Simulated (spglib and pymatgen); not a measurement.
A powder of Ho₃CuGeS₇ is hexagonal.

Simulated powder pattern, Cu Kα, λ = 1.54184 Å (kinematic, ideal powder, no thermal factors, no anomalous dispersion; the 18 strongest lines at most, above 1 %, up to 2θ = 90°):

| 2θ (°) | I/Imax (%) |
|---|---|
| 18.45 | 17 |
| 21.00 | 18 |
| 23.74 | 21 |
| 26.00 | 100 |
| 27.89 | 21 |
| 30.59 | 24 |
| 32.41 | 15 |
| 35.33 | 15 |
| 36.79 | 48 |
| 37.40 | 22 |
| 38.35 | 24 |
| 41.46 | 24 |
| 41.87 | 32 |
| 48.57 | 24 |
| 49.83 | 16 |
| 51.65 | 18 |
| 51.93 | 19 |
| 69.74 | 15 |

Task: Assign Miller indices and find the cell.

Result: Centring P, a = b = 9.7715 Å, c = 5.8448 Å, α = β = 90.00°, γ = 120.00°. Lines: 18.45° (1 0 -1 1), 21.00° (2 0 -2 0), 23.74° (1 1 -2 1), 26.00° (2 0 -2 1), 27.89° (1 2 -3 0)+(2 1 -3 0), 30.59° (0002), 32.41° (1 0 -1 2), 35.33° (3 0 -3 1), 36.79° (2 2 -4 0), 37.40° (2 0 -2 2), 38.35° (1 3 -4 0)+(3 1 -4 0), 41.46° (3 1 -4 1)+(1 3 -4 1), 41.87° (1 2 -3 2)+(2 1 -3 2), 48.57° (2 2 -4 2), 49.83° (1 3 -4 2)+(3 1 -4 2), 51.65° (2 0 -2 3), 51.93° (1 4 -5 1)+(4 1 -5 1), 69.74° (5 1 -6 2)+(1 5 -6 2). The structure behind the pattern has space group P6₃ (No. 173); the lines alone need not fix it.

The structure is the DFT-relaxed one (GGA, GGA+U or r2SCAN) of Materials Project entry mp-555509. (spglib and pymatgen; tolerance 0.01 Å.)
